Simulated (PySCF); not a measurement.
Gas-phase reaction: 2 WO2(OH)2 = 2 WO3 + 4 H + O2

Method: PySCF energies plus ideal-gas RRHO corrections (1 bar). † marks an energy on the PBE0/def2-TZVP geometry and frequencies; other levels use their own. CCSD(T) freezes the core. Open shells (unrestricted): H (multiplicity 2), O2 (multiplicity 3); the rest are closed-shell singlets. B3LYP is the form with VWN-RPA correlation. W: scalar-relativistic def2 core potential, no spin-orbit coupling. No R ln 2 is added for the mirror-image form of WO2(OH)2. CCSD(T) isn't extrapolated to the basis-set limit; its ΔH°(298 K) is 1903.6 kJ in def2-SVP and 2014.9 kJ in def2-TZVPP. The harmonic model lacks anharmonicity and excited electronic states, which grow with temperature; levels with a mode under 35 cm⁻¹ are left out. Warning, large T1 diagnostic: WO2(OH)2, WO3 (CCSD(T)/def2-SVP†, CCSD(T)/def2-TZVPP†).

| level | ΔE electronic, kJ | ΔH°(298 K), kJ | ΔS°(298 K), J/K | ΔG°(800 K), kJ |
|---|---|---|---|---|
| B3LYP/def2-TZVP† | 2071 | 1976 | 566 | 1519 |
| CCSD(T)/def2-SVP† | 1999 | 1904 | 566 | 1447 |
| CCSD(T)/def2-TZVPP† | 2110 | 2015 | 566 | 1558 |
| HF/def2-TZVP† | 1942 | 1847 | 566 | 1390 |
| M06-2X/def2-TZVP† | 2147 | 2052 | 566 | 1596 |
| PBE/def2-TZVP† | 1983 | 1888 | 566 | 1431 |
| PBE0/def2-TZVP | 2058 | 1963 | 566 | 1506 |
| ωB97X-V/def2-TZVP† | 2115 | 2020 | 566 | 1564 |
ΔH° is lowest at HF/def2-TZVP† and highest at M06-2X/def2-TZVP†. No reference value is set beside these.
